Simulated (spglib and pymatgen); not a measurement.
## Ho2Te4O11 in C2/c

```cif
data_Ho8O44Te16
_chemical_formula_sum 'Ho8 Te16 O44'
_space_group_name_H-M_alt 'C2/c'
_space_group_IT_number 15
_space_group_name_Hall '-C 2yc'
_cell_length_a 12.32889
_cell_length_b 5.09749
_cell_length_c 16.04910
_cell_angle_alpha 90.000
_cell_angle_beta 105.728
_cell_angle_gamma 90.000
loop_
_space_group_symop_operation_xyz
  'x, y, z'
  '-x, -y, -z'
  '-x, y, -z+1/2'
  'x, -y, z+1/2'
  'x+1/2, y+1/2, z'
  '-x+1/2, -y+1/2, -z'
  '-x+1/2, y+1/2, -z+1/2'
  'x+1/2, -y+1/2, z+1/2'
loop_
_atom_site_label
_atom_site_type_symbol
_atom_site_symmetry_multiplicity
_atom_site_Wyckoff_symbol
_atom_site_fract_x
_atom_site_fract_y
_atom_site_fract_z
_atom_site_occupancy
Ho1 Ho 8 f 0.11890 0.74940 0.03650 1
Te1 Te 8 f 0.37260 0.21810 0.12610 1
Te2 Te 8 f 0.12230 0.28070 0.19880 1
O1 O 8 f 0.24680 0.43550 0.12650 1
O2 O 8 f 0.29250 0.04600 0.55330 1
O3 O 8 f 0.42960 0.39160 0.04440 1
O4 O 8 f 0.02400 0.42050 0.09570 1
O5 O 8 f 0.14680 0.05680 0.66680 1
O6 O 4 e 0.00000 0.15180 0.25000 1
```

Q: How many optical modes are there at Γ, of which symmetry, and which show in IR and Raman spectra?

A: Point group 2/m, 34 atoms in the primitive cell, 102 modes. Γ = 25Ag + 26Bg + 25Au + 26Bu. Acoustic: Au + 2Bu. IR active: 24Au + 24Bu. Raman active: 25Ag + 26Bg. Silent: none. (Labels as in phonopy's character tables, standard setting.)

Q: Which tensor components does the point group allow?

A: 
- Point group: 2/m
- Centre of inversion: yes
- Chiral (Sohncke) group: no
- Spontaneous polarisation: forbidden
- Dielectric tensor: 4 independent; non-zero ε11, ε22, ε33, ε13
- Piezoelectric tensor: all zero
- Elastic tensor: 13 independent; non-zero C11, C12, C13, C15, C22, C23, C25, C33, C35, C44, C46, C55, C66

(Cartesian frame: b along y, a along x; Voigt indices.)

The structure is the DFT-relaxed one (GGA, GGA+U or r2SCAN) of Materials Project entry mp-542514. Analysis: spglib and pymatgen, 0.01 Å.
